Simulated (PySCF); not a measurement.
Gas-phase reaction: SnI4 + 3 H2 → SnH2 + 4 HI

Method: PySCF energies plus ideal-gas RRHO corrections (1 bar). † marks an energy on the PBE0/def2-TZVP geometry and frequencies; other levels use their own. All species are closed-shell singlets. I, Sn: scalar-relativistic def2 core potential, no spin-orbit coupling. SnH2: computed as isolated molecules; such fragments, hydroxides, amides, oligomers or adducts are transient or little studied in the gas. The harmonic model lacks anharmonicity and excited electronic states, which grow with temperature; levels with a mode under 35 cm⁻¹ are left out. Soft modes under 120 cm⁻¹ make the harmonic entropy rough for SnI4.

| level | ΔE electronic, kJ | ΔH°(298 K), kJ | ΔS°(298 K), J/K | ΔG°(2000 K), kJ |
|---|---|---|---|---|
| BLYP/def2-TZVP† | 396 | 384 | 216 | 11 |
| M06-2X/def2-TZVP† | 514 | 502 | 216 | 129 |
| PBE/def2-SVP | 421 | 409 | 212 | 43 |
| PBE0/def2-SVP† | 425 | 413 | 216 | 40 |
| r2SCAN/def2-TZVP† | 478 | 466 | 216 | 93 |
| ωB97X-V/def2-TZVP† | 454 | 443 | 216 | 69 |
ΔH° is lowest at BLYP/def2-TZVP† and highest at M06-2X/def2-TZVP†. No reference value is set beside these.
